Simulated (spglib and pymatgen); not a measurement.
```cif
data_Cl12Ho2Na6
_chemical_formula_sum 'Na6 Ho2 Cl12'
_space_group_name_H-M_alt 'P21/c'
_space_group_IT_number 14
_space_group_name_Hall '-P 2ybc'
_cell_length_a 6.80507
_cell_length_b 7.23487
_cell_length_c 12.07803
_cell_angle_alpha 90.000
_cell_angle_beta 123.440
_cell_angle_gamma 90.000
loop_
_atom_site_label
_atom_site_type_symbol
_atom_site_symmetry_multiplicity
_atom_site_Wyckoff_symbol
_atom_site_fract_x
_atom_site_fract_y
_atom_site_fract_z
_atom_site_occupancy
Na1 Na 2 b 0.50000 0.50000 0.50000 1
Na2 Na 4 e 0.71511 0.42181 0.23997 1
Ho1 Ho 2 c 0.00000 0.00000 0.50000 1
Cl1 Cl 4 e 0.10041 0.56475 0.24039 1
Cl2 Cl 4 e 0.24830 0.19404 0.07934 1
Cl3 Cl 4 e 0.38093 0.67957 0.06465 1
```

Problem. Do the factor-group analysis of the Γ-point phonons.

Solution. Point group 2/m, 20 atoms in the primitive cell, 60 modes. Γ = 12Ag + 12Bg + 18Au + 18Bu. Acoustic: Au + 2Bu. IR active: 17Au + 16Bu. Raman active: 12Ag + 12Bg. Silent: none. (Labels as in phonopy's character tables, standard setting.)

Coordinates from mp-29836 of the Materials Project (computed, not measured). Worked out with spglib and pymatgen to 0.01 Å.
